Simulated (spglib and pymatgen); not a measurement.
**Li(SiNi)$_{6}$ in P6/mmm**

Space group P6/mmm (No. 191); a = b = 8.4421 Å, c = 7.5863 Å, α = β = 90.00°, γ = 120.00°

```tsv
atom	site	symmetry	x	y	z
Li	2c	-6m2	0.3333	0.6667	0.0000
Li	1b	6/mmm	0.0000	0.0000	0.5000
Si	2e	6mm	0.0000	0.0000	0.1562
Si	4h	3m.	0.3333	0.6667	0.3435
Si	6k	m2m	0.3303	0.3303	0.5000
Si	6j	m2m	0.0000	0.3373	0.0000
Ni	6i	2mm	0.5000	0.5000	0.2554
Ni	12o	.m.	0.1667	0.3335	0.2477
```

Q: Decompose the zone-centre vibrations into irreducible representations and say which are IR or Raman active.

A: Point group 6/mmm, 39 atoms in the primitive cell, 117 modes. Γ = 7A1g + 3A2g + 5B1g + 4B2g + 9E1g + 10E2g + A1u + 9A2u + 4B1u + 6B2u + 13E1u + 7E2u. Acoustic: A2u + E1u. IR active: 8A2u + 12E1u. Raman active: 7A1g + 9E1g + 10E2g. Silent: 3A2g + 5B1g + 4B2g + A1u + 4B1u + 6B2u + 7E2u. (Labels as in phonopy's character tables, standard setting.)

Coordinates from mp-15950 of the Materials Project (computed, not measured). Analysis: spglib and pymatgen, 0.01 Å.
